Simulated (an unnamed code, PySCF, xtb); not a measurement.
Breaking a bond: NaH, singlet. Each curve is given relative to its own lowest point near equilibrium.

| R / Å | A | B | C | D |
|---|---|---|---|---|
| 1.41 | 21.3 | 21.8 | 9.5 | 25.9 |
| 1.53 | 10.2 | 10.8 | 3.0 | 13.0 |
| 1.63 | 4.6 | 5.2 | 0.7 | 6.4 |
| 1.67 | 3.1 | 3.6 | 0.2 | 4.5 |
| 1.74 | 1.3 | 1.7 | 0.0 | 2.2 |
| 1.81 | 0.3 | 0.5 | 0.2 | 0.8 |
| 1.89 | 0.0 | 0.0 | 0.9 | 0.1 |
| 1.92 | 0.1 | 0.0 | 1.3 | 0.0 |
| 2.00 | 0.7 | 0.4 | 2.5 | 0.3 |
| 2.08 | 1.8 | 1.4 | 4.0 | 1.1 |
| 2.23 | 4.8 | 4.2 | 7.5 | 3.6 |
| 2.37 | 8.2 | 7.6 | 11.4 | 6.7 |
| 2.58 | 13.8 | 13.5 | 17.7 | 12.0 |
| 2.84 | 21.0 | 21.1 | 26.1 | 18.8 |
| 3.12 | 28.2 | 29.0 | 35.8 | 25.6 |
| 3.45 | 35.8 | 37.4 | 47.8 | 32.3 |
| 3.74 | 41.6 | 43.9 | 58.5 | 36.6 |
| 4.23 | 49.4 | 52.8 | 75.5 | 40.9 |
| 4.65 | 54.4 | 58.8 | 88.1 | 42.5 |
| 5.17 | 59.0 | 64.5 | 100.3 | 43.4 |
| 5.64 | 62.0 | 68.4 | 108.0 | 43.6 |
| 6.65 | 65.6 | 73.6 | — | 43.8 |
| 7.61 | 67.0 | 76.1 | — | 43.8 |

Energies in kcal/mol.

### Question
Assign the columns to these levels of theory: the unnamed code with full CI/cc-pVTZ, frozen core; GFN1-xTB run with xtb; PySCF with restricted B3LYP/3-21G; restricted LDA (SVWN5)/6-31G*, spherical d in PySCF.

### Answer
A is RKS-LDA (SVWN5)/6-31G*; B is RKS-B3LYP/3-21G; C is GFN1-xTB; D is FCI.

Dashes: no converged value, or the column stops at the first point that the program doubted or that broke a chosen test of continuity, which isn't proof of a fault.

The restricted form behind RKS-B3LYP/3-21G, RKS-LDA (SVWN5)/6-31G* keeps the bonding electrons paired and can't separate into open-shell fragments.
